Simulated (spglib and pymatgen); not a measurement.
## MnO in P6₃mc

```cif
data_Mn2O2
_chemical_formula_sum 'Mn2 O2'
_space_group_name_H-M_alt 'P63mc'
_space_group_IT_number 186
_space_group_name_Hall 'P 6c -2c'
_cell_length_a 3.42001
_cell_length_b 3.42001
_cell_length_c 5.34721
_cell_angle_alpha 90.000
_cell_angle_beta 90.000
_cell_angle_gamma 120.000
loop_
_atom_site_label
_atom_site_type_symbol
_atom_site_symmetry_multiplicity
_atom_site_Wyckoff_symbol
_atom_site_fract_x
_atom_site_fract_y
_atom_site_fract_z
_atom_site_occupancy
Mn1 Mn 2 b 0.66667 0.33333 0.49870 1
O1 O 2 b 0.33333 0.66667 0.38773 1
```

Task: What layers does a cut along (100) meet, and what is the surface unit cell?

Result: Surface mesh 3.420 Å × 5.347 Å, angle 90.0°, area 18.29 Å². The stacking repeats (up to a lateral shift) every 2.962 Å. Layers (atoms within 0.1 Å grouped), per mesh:

```
layer  height (Å)  atoms  formal charge  gap to next (Å)
-----  ----------  -----  -------------  ---------------
1            0.00   Mn O              0             0.99
2            0.99   Mn O              0             1.97
```

With formal charges Mn +2, O -2: every layer is neutral, Tasker type I (non-polar).

Coordinates from mp-999539 of the Materials Project (computed, not measured). By spglib and pymatgen, symprec 0.01 Å.
